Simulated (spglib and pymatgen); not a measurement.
Sm3Ti3(SeO4)2 structure problem

Space group P2₁/m (No. 11); a = 9.819 Å, b = 3.878 Å, c = 13.426 Å, α = γ = 90.00°, β = 111.15°

```json
[
 {"atom": "Sm", "site": "2e", "symmetry": "m", "x": "0.4160", "y": "0.2500", "z": "0.0845"},
 {"atom": "Sm", "site": "2e", "symmetry": "m", "x": "0.5904", "y": "0.2500", "z": "0.4108"},
 {"atom": "Sm", "site": "2e", "symmetry": "m", "x": "0.0501", "y": "0.7500", "z": "0.1616"},
 {"atom": "Ti", "site": "2e", "symmetry": "m", "x": "0.1899", "y": "0.2500", "z": "0.3997"},
 {"atom": "Ti", "site": "2e", "symmetry": "m", "x": "0.3153", "y": "0.2500", "z": "0.7694"},
 {"atom": "Ti", "site": "2e", "symmetry": "m", "x": "0.0481", "y": "0.2500", "z": "0.5921"},
 {"atom": "Se", "site": "2e", "symmetry": "m", "x": "0.3901", "y": "0.7500", "z": "0.2540"},
 {"atom": "Se", "site": "2e", "symmetry": "m", "x": "0.8368", "y": "0.2500", "z": "0.0178"},
 {"atom": "O", "site": "2e", "symmetry": "m", "x": "0.3898", "y": "0.2500", "z": "0.4700"},
 {"atom": "O", "site": "2e", "symmetry": "m", "x": "0.1761", "y": "0.7500", "z": "0.4285"},
 {"atom": "O", "site": "2e", "symmetry": "m", "x": "0.2526", "y": "0.2500", "z": "0.6083"},
 {"atom": "O", "site": "2e", "symmetry": "m", "x": "0.1213", "y": "0.2500", "z": "0.7507"},
 {"atom": "O", "site": "2e", "symmetry": "m", "x": "0.5577", "y": "0.7500", "z": "0.0836"},
 {"atom": "O", "site": "2e", "symmetry": "m", "x": "0.6421", "y": "0.2500", "z": "0.2372"},
 {"atom": "O", "site": "2e", "symmetry": "m", "x": "0.0007", "y": "0.7500", "z": "0.5739"},
 {"atom": "O", "site": "2e", "symmetry": "m", "x": "0.1210", "y": "0.2500", "z": "0.2565"}
]
```

Primitive lattice vectors (Å):
```
 9.8187   0.0000   0.0000
 0.0000   3.8777   0.0000
-4.8432   0.0000  12.5219
```

**Question.** Compute the reciprocal basis b1, b2, b3 (a_i·b_j = 2π δ_ij).

**Answer.** rows in 1/Å:
```
0.6399  0.0000  0.2475
0.0000  1.6204  0.0000
0.0000  0.0000  0.5018
```

Zone volume 0.5203 Å⁻³.

**Question.** How many irreducible k-points remain of a Γ-centred 5×11×4 mesh, with time reversal?

**Answer.** 66 of 220.

Structure: Materials Project mp-18082, relaxed with DFT. (spglib and pymatgen; tolerance 0.01 Å.)
